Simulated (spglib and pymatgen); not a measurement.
Simulated powder pattern, Fe Kα, λ = 1.93735 Å (kinematic, ideal powder, no thermal factors, no anomalous dispersion; the 14 strongest lines at most, above 1 %, up to 2θ = 90°):

```json
[
 {"2θ (°)": "11.48", "I/Imax (%)": "27"},
 {"2θ (°)": "28.25", "I/Imax (%)": "17"},
 {"2θ (°)": "30.58", "I/Imax (%)": "22"},
 {"2θ (°)": "34.91", "I/Imax (%)": "60"},
 {"2θ (°)": "36.78", "I/Imax (%)": "100"},
 {"2θ (°)": "42.12", "I/Imax (%)": "96"},
 {"2θ (°)": "45.49", "I/Imax (%)": "16"},
 {"2θ (°)": "47.01", "I/Imax (%)": "32"},
 {"2θ (°)": "54.42", "I/Imax (%)": "23"},
 {"2θ (°)": "58.43", "I/Imax (%)": "64"},
 {"2θ (°)": "63.77", "I/Imax (%)": "77"},
 {"2θ (°)": "69.90", "I/Imax (%)": "34"},
 {"2θ (°)": "71.06", "I/Imax (%)": "28"},
 {"2θ (°)": "87.30", "I/Imax (%)": "22"}
]
```

Problem. Which structure gives this pattern?
A) CuAg3S2, I4₁/a, origin choice 1 (No. 88), a = b = 8.7677 Å, c = 11.7728 Å, α = β = γ = 90.00°
B) Na2Cu4S3, C2/m (No. 12), a = 16.0528 Å, b = 3.8209 Å, c = 10.2745 Å, α = γ = 90.00°, β = 108.08°
C) CsCu4S3, P4/mmm (No. 123), a = b = 3.9694 Å, c = 9.6894 Å, α = β = γ = 90.00°
D) Eu2CuS3, Pnma (No. 62), a = 10.6592 Å, b = 3.9400 Å, c = 12.6233 Å, α = β = γ = 90.00°

Solution. C, CsCu4S3, P4/mmm (No. 123), a = b = 3.9694 Å, c = 9.6894 Å, α = β = γ = 90.00°

Other candidates: Eu2CuS3, DFT-relaxed, Materials Project mp-1192020; CuAg3S2, DFT-relaxed, Materials Project mp-644883; Na2Cu4S3, DFT-relaxed, Materials Project mp-17625.

Structure: Materials Project mp-7785, relaxed with DFT. Worked out with spglib and pymatgen to 0.01 Å.
